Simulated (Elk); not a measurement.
## Elk run on SnPt (P1, 4 atoms in the cell): self-consistent single point

Level of theory: LDA (PW92), all-electron FP-LAPW, Elk's shipped species files, default APW+lo basis run with Elk.

The input file:

```
tasks
  0

rmtscf
  0.85

swidth
  0.00367493

maxscl
  100

avec
    7.8311574558   -0.0000000266    0.0000000000
   -3.9155787049    6.7819813110    0.0000000000
    0.0000000000    0.0000000000   10.3473465735

atoms
  2
  'Sn.in'
  2
  0.6568820000  0.3277610000  0.7441410000    0.0 0.0 0.0
  0.3328290000  0.6788220000  0.2513190000    0.0 0.0 0.0
  'Pt.in'
  2
  -0.0046950000  -0.0128320000  0.4970990000    0.0 0.0 0.0
  0.0149840000  0.0062500000  0.0074400000    0.0 0.0 0.0

ngridk
  5 5 4
```

Output, abridged:

```
│ Elk code version 10.2.4 │

All units are atomic (Hartree, Bohr, etc.)

│ Ground-state run starting from atomic densities │

Lattice vectors :
   7.831157456     -0.2660000000E-07   0.000000000
  -3.915578705       6.781981311       0.000000000
   0.000000000       0.000000000       10.34734657

Unit cell volume      :    549.5554757
Brillouin zone volume :   0.4513651931

Muffin-tin inner radius fraction :   0.1000000000E-01

Nuclei treated as point charges

Species :    1 (Sn)
 parameters loaded from : Sn.in
 name : tin
 nuclear charge    :   -50.00000000
 electronic charge :    50.00000000
 atomic mass :    216395.0920
 muffin-tin radius :    2.210000000
 number of radial points in muffin-tin :    597
 atomic positions (lattice), magnetic fields (Cartesian) :
   1 :   0.00000000  0.00000000  0.00000000    0.00000000  0.00000000  0.00000000
   2 :   0.67594700  0.35106100  0.50717800    0.00000000  0.00000000  0.00000000

Species :    2 (Pt)
 parameters loaded from : Pt.in
 name : platinum
 nuclear charge    :   -78.00000000
 electronic charge :    78.00000000
 atomic mass :    355605.4398
 muffin-tin radius :    2.380000000
 number of radial points in muffin-tin :    697
 atomic positions (lattice), magnetic fields (Cartesian) :
   1 :   0.33842300  0.65940700  0.75295800    0.00000000  0.00000000  0.00000000
   2 :   0.35810200  0.67848900  0.26329900    0.00000000  0.00000000  0.00000000

Total number of atoms per unit cell :    4

Spin treatment :
 spin-unpolarised

Number of Bravais lattice symmetries :   24
Number of crystal symmetries         :    1
Crystal has no inversion symmetry
Complex Hermitian eigensolver will be used

k-point grid :      5     5     4
k-point offset :    0.000000000       0.000000000       0.000000000
k-point set is reduced with full crystal symmetry group
Total number of k-points :      100

Muffin-tin radius times maximum |G+k| :    7.000000000
 using average radius
Maximum |G+k| for APW functions       :    3.050108932
Maximum (1/2)|G+k|²                   :    4.651582250
Maximum |G| for potential and density :    12.00000000
 potential will be trimmed for |G| > 2 gkmax
Constant for pseudocharge density :    7
Radial integration step length :    4

G-vector grid sizes :     30    30    40
Number of G-vectors :    15981

Maximum angular momentum used for
 APW functions                      :    8
 outer part of muffin-tin           :    6
 inner part of muffin-tin           :    1

Total nuclear charge    :   -256.0000000
Total core charge       :    156.0000000
Total valence charge    :    100.0000000
Total excess charge     :    0.000000000
Total electronic charge :    256.0000000

Effective Wigner radius, rₛ :   0.8002536340

Number of empty states         :   16
Total number of valence states :   66
Total number of core states    :  156

Total number of local-orbitals :   96

Exchange-correlation functional :      3     0     0
 Perdew-Wang/Ceperley-Alder, Phys. Rev. B 45, 13244 (1992)
 gradient requirement :    0
 local density approximation (LDA)

Smearing type :    3
 Fermi-Dirac
Smearing width :   0.3674930000E-02
Effective electronic temperature (K) :    1160.451112

Mixing type :    3
 Broyden mixing, J. Phys. A: Math. Gen. 17, L317 (1984)

Kohn-Sham potential initialised from atomic data

│ Self-consistent loop started │
│ Loop number : 1 │
 total energy                :     -49201.4288926
│ Loop number : 2 │
 total energy                :     -49202.7029148
RMS change in Kohn-Sham potential (target) :   0.1710951682     (  0.1000000000E-05)
Absolute change in total energy (target)   :    1.274022194     (  0.1000000000E-03)
│ Loop number : 3 │
 total energy                :     -49212.6350380
RMS change in Kohn-Sham potential (target) :   0.1113612802     (  0.1000000000E-05)
Absolute change in total energy (target)   :    10.25062882     (  0.1000000000E-03)
│ Loop number : 4 │
 total energy                :     -49216.0020786
RMS change in Kohn-Sham potential (target) :   0.8504900761E-01 (  0.1000000000E-05)
Absolute change in total energy (target)   :    5.929697808     (  0.1000000000E-03)
│ Loop number : 5 │
 total energy                :     -49218.0737491
RMS change in Kohn-Sham potential (target) :   0.5720469179E-01 (  0.1000000000E-05)
Absolute change in total energy (target)   :    3.554094889     (  0.1000000000E-03)
│ Loop number : 6 │
 total energy                :     -49219.6169849
RMS change in Kohn-Sham potential (target) :   0.2842947869E-01 (  0.1000000000E-05)
Absolute change in total energy (target)   :    2.431759545     (  0.1000000000E-03)
│ Loop number : 7 │
 total energy                :     -49221.3675498
RMS change in Kohn-Sham potential (target) :   0.3647343930E-02 (  0.1000000000E-05)
Absolute change in total energy (target)   :    2.358504742     (  0.1000000000E-03)
│ Loop number : 8 │
 total energy                :     -49220.7027492
RMS change in Kohn-Sham potential (target) :   0.8903639645E-03 (  0.1000000000E-05)
Absolute change in total energy (target)   :   0.7517436910E-01 (  0.1000000000E-03)
│ Loop number : 9 │
 total energy                :     -49220.4952557
RMS change in Kohn-Sham potential (target) :   0.2677118922E-03 (  0.1000000000E-05)
Absolute change in total energy (target)   :   0.2262870766     (  0.1000000000E-03)
│ Loop number : 10 │
 total energy                :     -49220.4338771
RMS change in Kohn-Sham potential (target) :   0.6256219333E-04 (  0.1000000000E-05)
Absolute change in total energy (target)   :   0.1179503604     (  0.1000000000E-03)
│ Loop number : 11 │
 total energy                :     -49220.4275769
RMS change in Kohn-Sham potential (target) :   0.2327366911E-04 (  0.1000000000E-05)
Absolute change in total energy (target)   :   0.3578783742E-01 (  0.1000000000E-03)
│ Loop number : 12 │
 total energy                :     -49220.4267042
RMS change in Kohn-Sham potential (target) :   0.5863383640E-05 (  0.1000000000E-05)
Absolute change in total energy (target)   :   0.9819643739E-02 (  0.1000000000E-03)
│ Loop number : 13 │
 total energy                :     -49220.4271759
RMS change in Kohn-Sham potential (target) :   0.1438583198E-05 (  0.1000000000E-05)
Absolute change in total energy (target)   :   0.1983200513E-02 (  0.1000000000E-03)
│ Loop number : 14 │
 total energy                :     -49220.4271491
RMS change in Kohn-Sham potential (target) :   0.7891544731E-06 (  0.1000000000E-05)
Absolute change in total energy (target)   :   0.5225999048E-03 (  0.1000000000E-03)
│ Loop number : 15 │
 total energy                :     -49220.4272255
RMS change in Kohn-Sham potential (target) :   0.1497180039E-06 (  0.1000000000E-05)
Absolute change in total energy (target)   :   0.5426174175E-04 (  0.1000000000E-03)
Convergence targets achieved

│ Loop number : 16 │

Energies :
 Fermi                       :     0.334291551188
 sum of eigenvalues          :     -30101.4052215
 electron kinetic            :      55179.2789358
 core electron kinetic       :      53051.9911405
 Coulomb                     :     -103385.747479
 Coulomb potential           :     -83935.0577815
 nuclear-nuclear             :     -3808.64846981
 electron-nuclear            :     -115219.140238
 Hartree                     :      15642.0412281
 Madelung                    :     -61418.2185886
 xc potential                :     -1345.62637586
 exchange                    :     -988.052868568
 correlation                 :     -25.9042903269
 electron entropic           :    -0.151432035765E-02
 total energy                :     -49220.4272168

Density of states at Fermi energy :    32.23887511
 (states/Hartree/unit cell)

Estimated indirect band gap :   0.7902461968E-02
 from k-point     63 to k-point     39
Estimated direct band gap   :   0.2745058002E-01
 at k-point     34

Charges :
 core                        :    156.0000000
 valence                     :    100.0000000
 interstitial                :    9.460026214
 muffin-tins (core leakage)
  species :    1 (Sn)
   atom    1                 :    47.12080743     (  0.6878317312E-03)
   atom    2                 :    47.13459505     (  0.6888502783E-03)
  species :    2 (Pt)
   atom    1                 :    76.15063144     (  0.1399957903E-02)
   atom    2                 :    76.13393987     (  0.1397907426E-02)
 total in muffin-tins        :    246.5399738
 total calculated charge     :    255.9912254
 total charge                :    256.0000000
 error                       :   0.8774628980E-02

│ Self-consistent loop stopped │
```

The run converged in 16 iterations. The count includes the last loop, which Elk runs after its targets are met.

The starting cell comes from a database of computed structures (which also holds hypothetical and non-ambient phases and stackings), without a prior relaxation at this level. Its atoms were displaced at random from the sites of space group no. 194. Spin-orbit coupling is off. Spin polarisation is off. Values depend on the basis (sphere radii, cutoffs, local orbitals), which need not be converged. The log's line on a gap gives a spacing of levels on this mesh, which the program prints for metals too.

Cost on one core of a shared machine: roughly 3 min.
